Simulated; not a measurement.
# Worked sum: formation energy of GaP (Imm2) from the elements

This concerns the formation energy of GaP (Imm2) from the elements. Reaction: P (black phosphorus) + Ga (Cmce) → GaP (Imm2). A negative value means that the right-hand side lies lower. The value is per atom of the solid.

GaP (Imm2), 4 atoms in the cell, strained: lattice held at the given values. Conventional cell: a = 3.7826 Å, b = 3.9276 Å, c = 5.5545 Å, α = β = γ = 90.00°.

Method: PAW, neutral cells at 0 K with nuclei at rest, on structures from PBE+D3(BJ). The program runs with its default PAW set. Other levels take these structures. The lattices are those relaxed with PBE+D3(BJ) or held as stated, so at other levels the solids can be strained, which adds to the spread. A dispersion term (D3(BJ), or D4 for r2SCAN) was computed beside these levels and is taken off wherever the name lacks it.

Total energies of the cells in eV, at zero smearing width. They compare only within one column; the weights balance every element.

```
cell                  atoms  weight           PBE          RPBE
--------------------  -----  ------  ------------  ------------
GaP (Imm2)                4      +2   -9079.08624   -9096.75218
P (black phosphorus)      4      −1   -3022.56607   -3035.41483
Ga (Cmce)                 4      −1  -15132.05586  -15154.31968
```

PBE: 2 × (-9079.08624) − (-3022.56607) − (-15132.05586) = -3.551 eV; dividing by 8 atoms gives -0.44 eV/atom.

RPBE: 2 × (-9096.75218) − (-3035.41483) − (-15154.31968) = -3.770 eV; dividing by 8 atoms gives -0.47 eV/atom.

What follows from the PBE value: A formula unit of GaP has 2 atoms, so it forms with -0.4438 × 2 = -0.888 eV, or -85.7 kJ/mol at 96.485 kJ/mol per eV.
